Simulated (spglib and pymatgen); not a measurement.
The cell below is in an arbitrary setting: basis, origin, orientation and order of atoms are not standard.

```cif
data_Cl18W3
_chemical_formula_sum 'Cl18 W3'
_space_group_name_H-M_alt 'P 1'
_space_group_IT_number 1
_cell_length_a 10.73576
_cell_length_b 5.82134
_cell_length_c 12.21248
_cell_angle_alpha 61.532
_cell_angle_beta 63.925
_cell_angle_gamma 90.000
loop_
_space_group_symop_operation_xyz
  'x, y, z'
loop_
_atom_site_label
_atom_site_type_symbol
_atom_site_fract_x
_atom_site_fract_y
_atom_site_fract_z
_atom_site_occupancy
Cl1 Cl 0.81764 0.27651 0.36118 1
Cl2 Cl 0.84885 0.58160 0.99656 1
Cl3 Cl 0.05024 0.43977 0.59378 1
Cl4 Cl 0.84885 0.88357 0.69459 1
Cl5 Cl 0.48446 0.53494 0.02777 1
Cl6 Cl 0.71683 0.83248 0.26060 1
Cl7 Cl 0.18203 0.23251 0.33020 1
Cl8 Cl 0.15082 0.88357 0.69459 1
Cl9 Cl 0.41486 0.53051 0.56257 1
Cl10 Cl 0.38365 0.87914 0.22939 1
Cl11 Cl 0.08122 0.87914 0.22939 1
Cl12 Cl 0.71683 0.53051 0.56257 1
Cl13 Cl 0.51544 0.27651 0.36118 1
Cl14 Cl 0.38365 0.18157 0.92696 1
Cl15 Cl 0.74804 0.13757 0.89598 1
Cl16 Cl 0.05024 0.13757 0.89598 1
Cl17 Cl 0.51544 0.97431 0.66338 1
Cl18 Cl 0.18203 0.53494 0.02777 1
W1 W 0.61617 0.40339 0.46191 1
W2 W 0.94951 0.01069 0.79524 1
W3 W 0.28284 0.20704 0.12858 1
```

Problem. Reduce this cell to its standard setting and name the space group.

Solution. Trigonal, point group -3m, Pearson symbol hP21; the primitive cell holds 21 atoms. Sites, in one of the equivalent choices of origin:

Space group P-3m1 (No. 164); a = b = 10.736 Å, c = 5.821 Å, α = β = 90.00°, γ = 120.00°

```tsv
atom	site	symmetry	x	y	z
W	2d	3m.	0.3333	0.6667	0.4703
W	1a	-3m.	0.0000	0.0000	0.0000
Cl	6i	.m.	0.4652	0.2326	0.3021
Cl	6i	.m.	0.1008	0.2016	0.2271
Cl	6i	.m.	0.1320	0.5660	0.2425
```

Structure: Materials Project mp-23178, relaxed with DFT. (spglib and pymatgen; tolerance 0.01 Å.)
